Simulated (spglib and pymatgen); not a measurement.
## Ba$_{2}$ScIrO$_{6}$ in Fm-3m

Space group Fm-3m (No. 225); a = b = c = 8.2356 Å, α = β = γ = 90.00°

| atom | site | symmetry | x | y | z |
|---|---|---|---|---|---|
| Ba | 8c | -43m | 0.2500 | 0.2500 | 0.2500 |
| Sc | 4a | m-3m | 0.0000 | 0.0000 | 0.0000 |
| Ir | 4b | m-3m | 0.5000 | 0.5000 | 0.5000 |
| O | 24e | 4m.m | 0.0000 | 0.0000 | 0.2572 |

**Question.** How many optical modes are there at Γ, of which symmetry, and which show in IR and Raman spectra?

**Answer.** Point group m-3m, 10 atoms in the primitive cell, 30 modes. Γ = A1g + Eg + T1g + 2T2g + 5T1u + T2u. Acoustic: T1u. IR active: 4T1u. Raman active: A1g + Eg + 2T2g. Silent: T1g + T2u. (Labels as in phonopy's character tables, standard setting.)

Coordinates from mp-10302 of the Materials Project (computed, not measured). By spglib and pymatgen, symprec 0.01 Å.
